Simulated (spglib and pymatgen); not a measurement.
Simulated powder pattern, Cu Kα1, λ = 1.54056 Å (kinematic, ideal powder, no thermal factors, no anomalous dispersion; the 14 strongest lines at most, above 1 %, up to 2θ = 90°):

```json
[
 {"2θ (°)": "22.06", "I/Imax (%)": "5.0"},
 {"2θ (°)": "22.37", "I/Imax (%)": "1.2"},
 {"2θ (°)": "31.62", "I/Imax (%)": "100"},
 {"2θ (°)": "39.27", "I/Imax (%)": "58"},
 {"2θ (°)": "45.00", "I/Imax (%)": "13"},
 {"2θ (°)": "45.49", "I/Imax (%)": "4.0"},
 {"2θ (°)": "51.26", "I/Imax (%)": "25"},
 {"2θ (°)": "61.23", "I/Imax (%)": "30"},
 {"2θ (°)": "66.42", "I/Imax (%)": "23"},
 {"2θ (°)": "71.17", "I/Imax (%)": "9.6"},
 {"2θ (°)": "74.58", "I/Imax (%)": "8.1"},
 {"2θ (°)": "84.44", "I/Imax (%)": "6.1"},
 {"2θ (°)": "87.71", "I/Imax (%)": "5.5"},
 {"2θ (°)": "88.29", "I/Imax (%)": "11"}
]
```

**Question.** To which candidate does the pattern belong?
A) FeSb6Pd, C2/m (No. 12), a = 13.0444 Å, b = 9.2154 Å, c = 9.2485 Å, α = γ = 90.00°, β = 134.80°
B) NdSbTe, P4/nmm, origin choice 1 (No. 129), a = b = 4.3426 Å, c = 9.5988 Å, α = β = γ = 90.00°
C) NdSbPd, P6₃/mmc (No. 194), a = b = 4.5852 Å, c = 8.0518 Å, α = β = 90.00°, γ = 120.00°
D) NdNiSb, P6₃/mmc (No. 194), a = b = 4.3403 Å, c = 8.3486 Å, α = β = 90.00°, γ = 120.00°

**Answer.** C, NdSbPd, P6₃/mmc (No. 194), a = b = 4.5852 Å, c = 8.0518 Å, α = β = 90.00°, γ = 120.00°

Other candidates: NdNiSb, DFT-relaxed, Materials Project mp-1025087; FeSb6Pd, DFT-relaxed, Materials Project mp-1224896; NdSbTe, DFT-relaxed, Materials Project mp-1018814.

Coordinates from mp-1018815 of the Materials Project (computed, not measured). By spglib and pymatgen, symprec 0.01 Å.
